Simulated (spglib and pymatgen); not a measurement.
## SmCdPd: a form to analyse

SmCdPd: hexagonal, a = 7.6277 Å, b = 7.6277 Å, c = 3.9997 Å, α = 90.00°, β = 90.00°, γ = 120.00°.

Question: Compute d for (3 0 -2) and (-2 1 3) and their interplanar angle.

Answer: d(3 0 -2) = 1.480 Å, d(-2 1 3) = 1.259 Å, angle between normals 153.0°; both lie in the zone [2 -5 3].

Question: Give the spacings of the planes (3 3 -2) and (3 1 -1) and the angle between them.

Answer: d(3 3 -2) = 1.073 Å, d(3 1 -1) = 1.666 Å, angle between normals 16.1°; both lie in the zone [-1 -3 -6].

Question: Give the spacings of the planes (100) and (122) and the angle between them.

Answer: d(100) = 6.606 Å, d(122) = 1.561 Å, angle between normals 61.8°; both lie in the zone [0 -1 1].

The structure is the DFT-relaxed one (GGA, GGA+U or r2SCAN) of Materials Project entry mp-1079744. (spglib and pymatgen; tolerance 0.01 Å.)
